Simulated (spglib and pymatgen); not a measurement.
Nb₉AsO₂₅: one structure

Data:

```yaml
crystal:
  lattice:
    - [11.21823, -1.93234, 0.00000]
    - [11.21823, 1.93234, 0.00000]
    - [-11.21814, 0.00000, 11.21801]
  atoms:
    - { symbol: Nb, position: [0.21620, 0.22060, 0.82570] }
    - { symbol: Nb, position: [0.77940, 0.78380, 0.17430] }
    - { symbol: Nb, position: [0.89350, 0.89210, 0.61130] }
    - { symbol: Nb, position: [0.10790, 0.10650, 0.38870] }
    - { symbol: Nb, position: [0.03990, 0.96010, 0.50000] }
    - { symbol: Nb, position: [0.31880, 0.33520, 0.71180] }
    - { symbol: Nb, position: [0.66480, 0.68120, 0.28820] }
    - { symbol: Nb, position: [0.12260, 0.10760, 0.94220] }
    - { symbol: Nb, position: [0.89240, 0.87740, 0.05780] }
    - { symbol: As, position: [0.75000, 0.25000, 0.00000] }
    - { symbol: O, position: [0.46330, 0.43570, 0.87520] }
    - { symbol: O, position: [0.56430, 0.53670, 0.12480] }
    - { symbol: O, position: [0.06050, 0.08810, 0.02380] }
    - { symbol: O, position: [0.91190, 0.93950, 0.97620] }
    - { symbol: O, position: [0.12000, 0.11280, 0.66740] }
    - { symbol: O, position: [0.88720, 0.88000, 0.33260] }
    - { symbol: O, position: [0.95110, 0.94690, 0.56540] }
    - { symbol: O, position: [0.05310, 0.04890, 0.43460] }
    - { symbol: O, position: [0.51220, 0.48780, 0.50000] }
    - { symbol: O, position: [0.16360, 0.18700, 0.89350] }
    - { symbol: O, position: [0.81300, 0.83640, 0.10650] }
    - { symbol: O, position: [0.79250, 0.77090, 0.45700] }
    - { symbol: O, position: [0.22910, 0.20750, 0.54300] }
    - { symbol: O, position: [0.27370, 0.28890, 0.77050] }
    - { symbol: O, position: [0.71110, 0.72630, 0.22950] }
    - { symbol: O, position: [0.01750, 0.00410, 0.79220] }
    - { symbol: O, position: [0.99590, 0.98250, 0.20780] }
    - { symbol: O, position: [0.34940, 0.35740, 0.01050] }
    - { symbol: O, position: [0.64260, 0.65060, 0.98950] }
    - { symbol: O, position: [0.84620, 0.83960, 0.69630] }
    - { symbol: O, position: [0.16040, 0.15380, 0.30370] }
    - { symbol: O, position: [0.74720, 0.75580, 0.86420] }
    - { symbol: O, position: [0.24420, 0.25280, 0.13580] }
    - { symbol: O, position: [0.39070, 0.38390, 0.63880] }
    - { symbol: O, position: [0.61610, 0.60930, 0.36120] }
```

Problem. Find the space group, the conventional cell and the occupied Wyckoff positions.

Solution. Monoclinic, point group 2, Pearson symbol mS70; the primitive cell holds 35 atoms. Sites, in one of the equivalent choices of origin:

Space group C2 (No. 5); a = 22.436 Å, b = 3.865 Å, c = 15.865 Å, α = γ = 90.00°, β = 135.00°

```
atom  site  symmetry       x       y       z
----  ----  --------  ------  ------  ------
Nb      4c         1  0.2816  0.4978  0.3889
Nb      4c         1  0.1072  0.0007  0.8257
Nb      2b         2  0.5000  0.5399  0.5000
Nb      4c         1  0.1730  0.4918  0.0578
Nb      4c         1  0.1151  0.0075  0.2880
As      2a         2  0.0000  0.7500  0.0000
O       4c         1  0.4495  0.0138  0.0238
O       4c         1  0.0743  0.9862  0.1248
O       4c         1  0.1164  0.0036  0.5654
O       4c         1  0.0510  0.0021  0.6674
O       2b         2  0.5000  0.0122  0.5000
O       4c         1  0.3247  0.4883  0.5429
O       4c         1  0.2817  0.5108  0.1064
O       4c         1  0.2187  0.4924  0.2079
O       4c         1  0.0108  0.0067  0.2294
O       4c         1  0.1466  0.4960  0.3037
O       4c         1  0.1571  0.0033  0.0105
O       4c         1  0.2515  0.4957  0.6388
O       4c         1  0.3873  0.0034  0.1358
```

Structure: Materials Project mp-1220584, relaxed with DFT. Worked out with spglib and pymatgen to 0.01 Å.
